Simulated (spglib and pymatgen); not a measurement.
## TiTe in P6₃/mmc

Space group P6₃/mmc (No. 194); a = b = 3.6709 Å, c = 7.3021 Å, α = β = 90.00°, γ = 120.00°

```tsv
atom	site	symmetry	x	y	z
Ti	2a	-3m.	0.0000	0.0000	0.0000
Te	2d	-6m2	0.6667	0.3333	0.2500
```

### Question
Do the factor-group analysis of the Γ-point phonons.

### Answer
Point group 6/mmm, 4 atoms in the primitive cell, 12 modes. Γ = B1g + E2g + 2A2u + B2u + 2E1u + E2u. Acoustic: A2u + E1u. IR active: A2u + E1u. Raman active: E2g. Silent: B1g + B2u + E2u. (Labels as in phonopy's character tables, standard setting.)

Coordinates from mp-567832 of the Materials Project (computed, not measured). Analysis: spglib and pymatgen, 0.01 Å.
